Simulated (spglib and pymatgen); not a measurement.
Space group Cmcm (No. 63); a = 10.150 Å, b = 8.254 Å, c = 10.510 Å, α = β = γ = 90.00°

```json
[
 {"atom": "Yb", "site": "4c", "symmetry": "m2m", "x": "0.0000", "y": "0.1239", "z": "0.2500"},
 {"atom": "Yb", "site": "8e", "symmetry": "2..", "x": "0.2940", "y": "0.0000", "z": "0.0000"},
 {"atom": "Sn", "site": "8g", "symmetry": "..m", "x": "0.2864", "y": "0.2846", "z": "0.2500"},
 {"atom": "Sn", "site": "8f", "symmetry": "m..", "x": "0.0000", "y": "0.1951", "z": "0.5449"},
 {"atom": "Sn", "site": "4c", "symmetry": "m2m", "x": "0.0000", "y": "0.5183", "z": "0.2500"}
]
```

All Sn atoms are moved by 0.15 Å along [110], the rest is kept.

Task: Which space group has the crystal after this change?

Result: Monoclinic, point group m (order 2, from 8), Pearson symbol mP16. Geometry alone; nothing is said of energy. Sites in one of the equivalent settings:

Space group Pm (No. 6); a = 6.5411 Å, b = 10.5103 Å, c = 6.5411 Å, α = 90.00°, β = 101.76°, γ = 90.00°

```csv
atom,site,symmetry,x,y,z
Yb,1b,m,0.1239,0.5000,0.1239
Yb,1a,m,0.8761,0.0000,0.8761
Yb,2c,1,0.2940,0.2500,0.7060
Yb,2c,1,0.7060,0.2500,0.2940
Sn,1b,m,0.0212,0.5000,0.5710
Sn,1a,m,0.0247,0.0000,0.4290
Sn,1a,m,0.4519,0.0000,0.0018
Sn,1b,m,0.5939,0.5000,0.9982
Sn,2c,1,0.8278,0.2949,0.8049
Sn,2c,1,0.2181,0.2051,0.1951
Sn,1b,m,0.5413,0.5000,0.5183
Sn,1a,m,0.5046,0.0000,0.4817
```

Structure: Materials Project mp-1190232, relaxed with DFT. Worked out with spglib and pymatgen to 0.01 Å.
